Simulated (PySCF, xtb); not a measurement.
AlCl₂, SMILES [Cl][Al+][Cl], charge +1.

Harmonic wavenumbers (cm⁻¹) from GFN2-xTB in xtb at its own minimum, in rising order: 227, 227, 430, 820.

### Question
What does PySCF with PBE-D3(BJ)/def2-TZVP give at its own minimum? (The exact figures need the calculation; the answer reports its results.)

### Answer
130, 130, 412, 780. Paired by order, the mean absolute difference is 63 cm⁻¹ and the zero-point energies are 2.4 and 2.1 kcal/mol.
